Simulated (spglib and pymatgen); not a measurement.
This cell was written in a non-standard basis with a shifted origin.

```
LaNdAl6
1.0
   -4.07384     2.10041    -4.75260
   -1.22329    -3.83580    -5.23310
   -0.71788    -7.82962     1.74150
Al La Nd
6 1 1
Direct
  0.31910   0.38030   0.87388
  0.26936   0.15517   0.37388
  0.90481   0.38030   0.87388
  0.90481   0.79459   0.87388
  0.67968   0.74485   0.37388
  0.67968   0.15517   0.37388
  0.37624   0.85173   0.87388
  0.20958   0.68507   0.37388
```

Question: Determine the space group and list the independent atoms.

Answer: Hexagonal, point group -6m2, Pearson symbol hP8; the primitive cell holds 8 atoms. Sites, in one of the equivalent choices of origin:

Space group P-6m2 (No. 187); a = 6.6027 Å, b = 6.6027 Å, c = 4.6104 Å, α = 90.00°, β = 90.00°, γ = 120.00°

| atom | site | symmetry | x | y | z |
|---|---|---|---|---|---|
| La | 1a | -6m2 | 0.0000 | 0.0000 | 0.0000 |
| Nd | 1d | -6m2 | 0.3333 | 0.6667 | 0.5000 |
| Al | 3j | mm2 | 0.5286 | 0.0571 | 0.0000 |
| Al | 3k | mm2 | 0.3931 | 0.1966 | 0.5000 |

The structure is the DFT-relaxed one (GGA, GGA+U or r2SCAN) of Materials Project entry mp-1222797. Worked out with spglib and pymatgen to 0.01 Å.
